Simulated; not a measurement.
# Hf2NCl2 MXene monolayer in a perpendicular field, part 2 of 2

Aim: how the Hf2NCl2 MXene monolayer screens a field along its normal, and what the field does to its bands. A positive field points along +c.

Plane-wave DFT, PBE-D3(BJ), built-in PAW.

So far. Step 2 (Relaxation): The lattice constant a goes from 3.217 to 3.374 Å.

## Step 3: Atoms held, field 0, start network

A sawtooth potential applies the field, turning back in the middle of the vacuum. With the dipole correction the typed value is the field outside the slab. The induced dipole is small, so the SCF threshold is tight.

The cell differs from the one that the last finished run ended in (c 43.363 → 23.760 Å).

Input file input.yaml:

```yaml
crystal:
  lattice:
    - [3.3744907725, 0.0, 0.0]
    - [-1.6872453862, 2.9223947338, 0.0]
    - [0.0, 0.0, 23.7603842355]
  atoms:
    - { symbol: Cl, position: [0.3333333333, 0.6666666667, 0.3787817533] }
    - { symbol: Hf, position: [0.6666666667, 0.3333333333, 0.4532647511] }
    - { symbol: "N", position: [0.0, 0.0, 0.5] }
    - { symbol: Hf, position: [0.3333333333, 0.6666666667, 0.5467352489] }
    - { symbol: Cl, position: [0.6666666667, 0.3333333333, 0.6212182467] }
kpoints:
  mp_grid: { grid: [18, 18, 1] }
  band_path:
    path: [[0, 0, 0], [0.5, 0, 0], [0.33333333, 0.33333333, 0], [0, 0, 0]]
    npoints: 16
hamiltonian:
  xc: pbe
  dispersion: d3bj
scf:
  occupations: { method: fermi_dirac, width: 0.02585 }
  convergence: { dr2_threshold: 1.0e-10 }
efield:
  axis: 3
  dipole_correction: true
  ramp_position: 0.97
  ramp_width: 0.06
  amplitude: 0
output:
  dos: { projected: true, e_range: [-6, 5] }
  write_potential: true
  write_density: true
  volumetric_format: npy
  elf: true
```

Launch:

```bash
$ dft run input.yaml --threads 2 --pin off --max-ram 3072MiB --backend cpu --events-out ev --progress --plain --runs-dir out
```

Numbers of over 12 decimals in the logs are rounded to 6 here.

What it wrote:

```text
[...]
Crystal: 5 atoms, lattice volume = 234.315 Å³
Basis set: ecut = 420 eV, 4591 PW (Γ)
Bands: 43, of which v1, the nominal top of the filled ones, is band 36 counted from 1 (35 counted from 0)
Symmetry: 6 space group operations
k-points: 37 of 324 (time reversal used)
[...]
SCF iter   1: F=—  HF=-33994.834841 eV  |F-HF|=—  |Δ(HF+E_count)|=         —  Δρ=2.26e-3  dr2=3.16e-2  ethr=1.77e-3  p=0.000 e·Å  D=1.07e-13 V/Å  ΔV_dip=-0.00 eV  dr2_dipole=5.38e-8  V_vac-E_F(+/−)=3.99/3.99 eV  ⟨swp⟩=8.5  Hψ=7243  notcnv=0  defer=4
efield: sawtooth ramp at fractional position 0.9700 (set: `efield.ramp_position`, or a place that a band, a saddle search or an elastic batch's reference lends), width 0.0600; the density the first Hamiltonian is built on has a dipole p = 0.000 e·Å; the dipole correction subtracts the counter field D = 1.07e-13 V/Å, which shifts the + side's vacuum level by -0.00 eV against the − side's; the planar-averaged density in the ramp window peaks in size at 6.8e-6 e/Å³
[...]
SCF iter   2: F=—  HF=-33994.839470 eV  |F-HF|=—  |Δ(HF+E_count)|=   4.63e-3  Δρ=1.84e-3  dr2=1.27e-2  ethr=4.45e-5  p=0.000 e·Å  D=4.86e-5 V/Å  ΔV_dip=-0.00 eV  dr2_dipole=8.63e-8  V_vac-E_F(+/−)=3.34/3.34 eV  ⟨swp⟩=3.6  Hψ=3729  notcnv=0  defer=78
[...]
SCF iter  10: F=-33994.835654 eV  HF=-33994.835654 eV  |F-HF|=3.64e-11  |Δ(HF+E_count)|=  2.91e-10  Δρ=5.81e-8  dr2=7.37e-12  ethr=1.00e-12  p=0.000 e·Å  D=4.06e-9 V/Å  ΔV_dip=-0.00 eV  dr2_dipole=7.88e-16  V_vac-E_F(+/−)=3.42/3.42 eV  ⟨swp⟩=11.6  Hψ=5572  notcnv=0
SCF 1 converged in 10 iterations: F = -33994.835654 eV  dr2 = 7.37e-12
[...]
NSCF: frozen V_eff on 49 k-points
efield: sawtooth ramp at fractional position 0.9700 (kept from the solve that this one continues, or follows in the run), width 0.0600; the density the first Hamiltonian is built on has a dipole p = 0.000 e·Å; the dipole correction subtracts the counter field D = 4.06e-9 V/Å, which shifts the + side's vacuum level by -0.00 eV against the − side's; the planar-averaged density in the ramp window peaks in size at 4.2e-7 e/Å³
WARN: The output density's exchange-correlation potential varies sharply where the density is thin. Do not read a vacuum level from v_tot or v_xc, or from such a field of the output density. On a cell that repeats whose density bears no net charge and no dipole along the vacuum's axis use v_es (v_loc + v_h of the components); under efield.dipole_correction with no amplitude use v_es + v_field, which holds any externa [...]
SCF converged after 10 iterations
Free energy (F): -33994.835654 eV
[...]
Internal energy: -33994.831463 eV  (E = F + TS)
E sigma→0 (E₀):  -33994.833558 eV
Entropy (-TS):   -0.004191 eV (-0.838 meV/atom)
Fermi energy:    3.498499 eV
Dipole field:    D = 0.000000 V/Å  (p = 0.000000 e·Å, saw-weighted, corrected)
Work function:   Φ+ = 3.4230 eV   Φ− = 3.4230 eV
Levels:          The Fermi level and band energies are counted from a zero that moves with the ramp; work functions are not
[...]
--- Band table (eV; the first three rows and the last of 37) ---
  k-point 0: bands = [... 32 lower, -0.7463, -0.7463, 2.8136, 2.8136, 4.0448, 4.3015, 4.4261, 5.7520, ... 3 higher]
  k-point 1: bands = [... 32 lower, -0.9190, -0.7937, 2.6739, 2.8857, 4.0468, 4.4608, 4.5314, 5.6515, ... 3 higher]
  k-point 2: bands = [... 32 lower, -1.3647, -0.9169, 2.3553, 3.0914, 4.0339, 4.6429, 4.8454, 5.6825, ... 3 higher]
  k-point 36: bands = [... 32 lower, -2.4361, -1.8925, 3.2963, 3.2963, 3.4778, 5.9341, 6.7150, 6.7150, ... 3 higher]
```

The job ended after 63 s (2 threads of Intel Xeon at 2.50GHz (Skylake/Cascade Lake), shared host; peak memory 0.73 GiB; 2.1 min of CPU time).

In the SCF lines HF is the Harris–Foulkes energy and dr2 the Hartree energy of the density residual, in eV; the loop may stop once dr2 is under the threshold and the program's other checks hold. Hψ counts applications of the Hamiltonian.

This step gave:

- energy at zero smearing: -33994.8336 eV
- work function, upper face: 3.423 eV
- dipole along the normal: 5.04e-8 e·Å

Running mean over a fixed 2.5 Å (it still follows the layers) of the planar mean; the ramp of the sawtooth is left out. Electron's electrostatic potential energy less the Fermi level against z:

```csv
z (Å),electron's electrostatic potential energy less the Fermi level (eV)
3.0,3.42
3.5,3.42
4.0,3.42
4.5,3.42
5.0,3.42
5.5,3.42
6.0,3.41
6.5,3.34
7.0,2.99
7.5,1.43
8.0,-1.04
8.5,-3.07
9.0,-5.14
9.5,-7.96
10.0,-9.66
10.5,-10.1
11.0,-10.8
11.5,-11.7
12.0,-11.9
12.5,-11.4
13.0,-10.4
13.5,-9.91
14.0,-9.08
14.5,-6.60
15.0,-4.00
15.5,-2.19
16.0,0.167
16.5,2.38
17.0,3.23
17.5,3.39
18.0,3.42
18.5,3.42
19.0,3.42
19.5,3.42
20.0,3.42
20.5,3.42
```

The density of states has structure finer than the step of the table below, so its rows give means over 0.2 eV, whole bins alone (the curve runs from -6 to 1.99 eV). Peaks (eV: height): -5.53: 11.7, -5.39: 24.7, 1.80: 6.13.

Density of states against energy, zero at the Fermi level; means over each step:

```csv
energy (eV),density of states (states/eV a cell)
-5.8,6.24
-5.6,7.23
-5.4,11.6
-5.2,5.04
-5.0,4.45
-4.8,2.34
-4.6,0.857
-4.4,0.669
-4.2,0.114
-4.0,0
-3.8,0
-3.6,0
-3.4,0
-3.2,0
-3.0,0.116
-2.8,0.793
-2.6,0.864
-2.4,0.945
-2.2,1.04
-2.0,1.20
-1.8,1.64
-1.6,1.12
-1.4,0.782
-1.2,0.575
-1.0,0.460
-0.8,0.307
-0.6,0.782
-0.4,2.07
-0.2,1.53
0.0,1.13
0.2,0.997
0.4,1.00
0.6,2.09
0.8,1.33
1.0,1.58
1.2,2.01
1.4,2.63
1.6,2.51
1.8,5.08
```

Projected DOS per atom over height of the atomic layer and energy from the Fermi level. Layers: Cl Hf N Hf Cl from below.

Ten even steps from '_' (0.00 states/eV) to '@' (3.30 states/eV), each cell a mean:
```
__++..++__
__::__::__
__..__..__
__..__..__
__..__..__
__..__..__
__::__::__
__________
__________
__..__..__
__..__..__
__..__..__
__..__..__
__________
__________
__________
__________
__________
::______::
==__::__==
##::@@::##
==..++..==
```
Columns: height of the atomic layer (Å) from 9 to 14.8 (not evenly spaced); rows upwards: energy from the Fermi level (eV) from -5.96 to 1.96.

The electronic bands at the labelled points (eV, zero at the Fermi level):

| point | band 32 | band 33 | band 34 | band 35 | band 36 | band 37 | band 38 | band 39 |
| --- | --- | --- | --- | --- | --- | --- | --- | --- |
| Γ | -4.79 | -4.24 | -4.24 | -0.68 | -0.68 | 0.55 | 0.80 | 0.93 |
| halfway | -5.20 | -5.14 | -4.77 | -2.11 | 0.45 | 0.53 | 1.64 | 1.95 |
| M | -5.40 | -5.36 | -4.90 | -2.96 | 1.51 | 2.07 | 2.29 | 2.54 |
| halfway | -5.77 | -5.69 | -5.37 | -2.01 | 0.99 | 1.09 | 2.22 | 3.25 |
| K | -5.93 | -5.93 | -5.39 | -0.20 | -0.20 | -0.02 | 2.44 | 3.22 |
| halfway | -5.43 | -5.40 | -5.20 | -1.73 | -0.56 | 1.69 | 1.81 | 2.02 |
| Γ | -4.79 | -4.24 | -4.24 | -0.68 | -0.68 | 0.55 | 0.80 | 0.93 |

Valence density in the ca plane at fractional y = 0.333, with atoms of Hf and Cl within 0.2 Å of it. It is the smooth field of the valence electrons, not physical close to the nuclei.

Ten steps, logarithmic in the rise over the least value, from '0' (0 e/Å³) to '9' (26 e/Å³), each cell a mean:
```
00000000000000000001111344311111112332100000
00000000000000000000012688621111123443200000
00000000000000000000014799731111134334210000
00000000000000000000013799731111124334200000
00000000000000000000112466421111123333100000
00000000000000000011111122211111111221000000
00000000000000000012211111122222111100000000
00000000000000000012221111122222210000000000
00000000000000000011211111122222111110000000
```
Columns run along c (16.0 Å, from fractional 0.08 to 0.75 of the cell), rows up along a (3.4 Å). Atoms in or near the plane, at fractional coordinates: Hf at (0.45, 0.67), Cl at (0.62, 0.67).

ELF in the ca plane at fractional y = 0.333, with atoms of Hf and Cl within 0.2 Å of it. It is the smooth field of the valence electrons, not physical close to the nuclei.

Ten even steps from '0' (0.00) to '9' (0.89), each cell a mean:
```
00000000000002345312553233111489998631000000
00000000000000011126997323313798899852000000
00000000000000000048999523324885599852000000
00000000000000001037998423324887699852000000
00000000000001233214775223212699999741000000
00000000000013567521222232111268876410000000
00000000000135788742123542222123321000000000
00000000000136888852124652232111100000000000
00000000000025788731112442111136653200000000
```
Columns run along c (16.0 Å, from fractional 0.14 to 0.81 of the cell), rows up along a (3.4 Å). Atoms in or near the plane, at fractional coordinates: Hf at (0.45, 0.67), Cl at (0.62, 0.67).

Electrostatic potential energy in the ca plane at fractional y = 0.333, with atoms of Hf and Cl within 0.2 Å of it. With pseudopotentials it is smooth inside the atoms' cores, unlike the true potential.

Values in eV, 5 rows by 16 columns, each cell a mean:
```
  7   7   7   7   7   5  -2 -27 -11   1  -1 -20  -3   7   7   7
  7   7   7   7   7   6  -8 -36 -22   3  -2 -37 -15   7   7   7
  7   7   7   7   7   5  -3 -27 -12   1  -1 -21  -3   7   7   7
  7   7   7   7   6   2   1  -1   0  -6  -5   3   6   7   7   7
  7   7   7   7   6   2   1  -1   1  -6  -5   3   6   7   7   7
```
Columns run along c (16.0 Å, from fractional 0.14 to 0.81 of the cell; values clipped at the 3rd and 97th percentile), rows up along a (3.4 Å). Atoms in or near the plane, at fractional coordinates: Hf at (0.45, 0.67), Cl at (0.62, 0.67).

The work function of the upper face is 3.42 eV.

## Step 4: Single point, field 0.1 V/Å

Edit input.yaml of step 3 so:

```diff
@@ -25,7 +25,6 @@
   dipole_correction: true
-  ramp_position: 0.97
-  ramp_width: 0.06
-  amplitude: 0
+  ramp_position: 0.9461
+  ramp_width: 0.1077
+  amplitude: 0.1
 output:
-  dos: { projected: true, e_range: [-6, 5] }
   write_potential: true
@@ -33,2 +32 @@
   volumetric_format: npy
-  elf: true
```

What it wrote:

```text
[...]
Crystal: 5 atoms, lattice volume = 234.315 Å³
Basis set: ecut = 420 eV, 4591 PW (Γ)
Bands: 43, of which v1, the nominal top of the filled ones, is band 36 counted from 1 (35 counted from 0)
Symmetry: 6 space group operations
k-points: 37 of 324 (time reversal used)
[...]
k-point 0: bands = [... 32 lower, -0.7457, -0.7457, 2.8134, 2.8134, 4.0443, 4.3014, 4.4243, 5.7517, ... 3 higher]
  k-point 1: bands = [... 32 lower, -0.9182, -0.7930, 2.6736, 2.8854, 4.0463, 4.4602, 4.5299, 5.6482, ... 3 higher]
  k-point 2: bands = [... 32 lower, -1.3625, -0.9161, 2.3551, 3.0912, 4.0334, 4.6415, 4.8447, 5.6796, ... 3 higher]
  k-point 36: bands = [... 32 lower, -2.4277, -1.8928, 3.2930, 3.2992, 3.4775, 5.9338, 6.7147, 6.7147, ... 3 higher]
[key lines of the parts left out:]
SCF converged after 13 iterations
Free energy (F): -33994.837579 eV
Fermi energy:    3.498193 eV
Dipole field:    D = 0.029743 V/Å  (p = 0.038514 e·Å, saw-weighted, corrected)
```

It took 69 s on 2 threads; peak memory 0.7 GiB.

The dipole is 0.0385 e·Å.

## Step 5: Atoms held, field -0.1 V/Å

Edit input.yaml of step 4 so:

```diff
@@ -27,3 +27,3 @@
   ramp_width: 0.1077
-  amplitude: 0.1
+  amplitude: -0.1
 output:
```

What it wrote:

```text
[...]
Crystal: 5 atoms, lattice volume = 234.315 Å³
Basis set: ecut = 420 eV, 4591 PW (Γ)
Bands: 43, of which v1, the nominal top of the filled ones, is band 36 counted from 1 (35 counted from 0)
Symmetry: 6 space group operations
k-points: 37 of 324 (time reversal used)
[...]
k-point 0: bands = [... 32 lower, -0.7459, -0.7459, 2.8132, 2.8132, 4.0441, 4.3012, 4.4241, 5.7515, ... 3 higher]
  k-point 1: bands = [... 32 lower, -0.9184, -0.7932, 2.6734, 2.8853, 4.0462, 4.4600, 4.5297, 5.6480, ... 3 higher]
  k-point 2: bands = [... 32 lower, -1.3627, -0.9163, 2.3549, 3.0910, 4.0333, 4.6414, 4.8445, 5.6794, ... 3 higher]
  k-point 36: bands = [... 32 lower, -2.4279, -1.8929, 3.2928, 3.2990, 3.4773, 5.9336, 6.7145, 6.7145, ... 3 higher]
[key lines of the parts left out:]
SCF converged after 13 iterations
Free energy (F): -33994.837579 eV
Fermi energy:    3.498026 eV
Dipole field:    D = -0.029742 V/Å  (p = -0.038514 e·Å, saw-weighted, corrected)
```

Elapsed: 73 s, on 2 threads; peak memory 0.71 GiB.

The dipole is -0.0385 e·Å.

## Step 6: Response, atoms held

This step: plane-wave DFT, PBE-D3(BJ), built-in PAW; response to a field along the normal, atoms held.

The dipoles give the slope, and the difference of two potentials shows where the field is screened.

This step gave:

* equivalent conductor thickness p/(ε₀AE): 7.067 Å
* distance between the outer atoms: 5.760 Å

Dipole of the cell against applied field:

| applied field (V/Å) | dipole of the cell (e·Å) |
| --- | --- |
| -0.1000 | -0.0385 |
| 0.0000 | 5.0e-8 |
| 0.1000 | 0.0385 |

Local field over the applied field, running mean. From the potentials at -0.1 and 0.1 V/Å; running mean over 2.5 Å. Table of local field over applied field by z:

```csv
z (Å),local field over applied field
5,0.998
6,0.983
7,0.867
8,0.557
9,0.258
10,0.117
11,0.0635
12,0.0201
13,0.0763
14,0.137
15,0.316
16,0.639
17,0.914
18,0.990
19,0.999
```

Electrons, planar mean, per unit field. Induced electron density against z:

```csv
z (Å),induced electron density (e/Å³ per V/Å)
4.5,2.1e-6
5.0,6.7e-6
5.5,2.2e-5
6.0,7.2e-5
6.5,2.3e-4
7.0,6.8e-4
7.5,0.00183
8.0,0.00354
8.5,0.00271
9.0,9.1e-4
9.5,-4.0e-4
10.0,-5.9e-4
10.5,0.00114
11.0,8.8e-4
11.5,2.5e-4
12.0,-6.1e-5
12.5,-3.9e-4
13.0,-0.00138
13.5,-3.9e-4
14.0,9.6e-4
14.5,-2.2e-4
15.0,-0.00163
15.5,-0.00361
16.0,-0.00275
16.5,-0.00116
17.0,-4.1e-4
17.5,-1.3e-4
18.0,-4.1e-5
18.5,-1.2e-5
19.0,-3.8e-6
19.5,-1.2e-6
```

By hand: between -0.1 and 0.1 V/Å the dipole changes by 0.07703 e·Å, a slope of 0.3851 e·Å²/V. A perfect conductor of thickness t has p = ε₀AEt, so t = 180.95 × 0.3851 / 9.862 = 7.07 Å (e/ε₀ = 180.95 V·Å, A in Å²).

The induced dipole is that of a conductor 7.07 Å thick.

## Step 7: What came out

| Property | Result |
| --- | --- |
| gap without field | none |
| work function, upper face | 3.42 eV |
| equivalent conductor thickness, atoms held | 7.07 Å |

**Reading.** The induced dipole equals that of a perfect conductor 7.07 Å thick, while the outer atoms lie 5.76 Å apart. There is no gap over 0.03 eV, with or without the field. The first relaxation ran with spin and lost its moment, and the later runs have none; other magnetic states were not tried. Spin-orbit coupling is left out, which matters for the bands of elements this heavy. The MXene's terminations sit over the metal atoms of its far layer; the site over carbon or nitrogen, which some compounds prefer, was not run.

[Logs are printed without paths, hosts, clocks, repeated set-up lines and the standing remarks that a program may print on its own settings, such as how far it seeks lower states.]

[Hosts, paths, dates, database ids (printed as entryN), source tags and the programs' standing remarks are cut or masked in the printed files.]

[Maps of the electrostatic potential energy from the program leave out the sawtooth potential of an applied field or a dipole correction, so their vacuum need not be flat; planar profiles and work functions include it.]

[The density of states shown here was stored with 400 of the rows of the run's finer table, so its peaks can read low, often by over a quarter, or be missed, and its means over a window can be off by a tenth or more.]
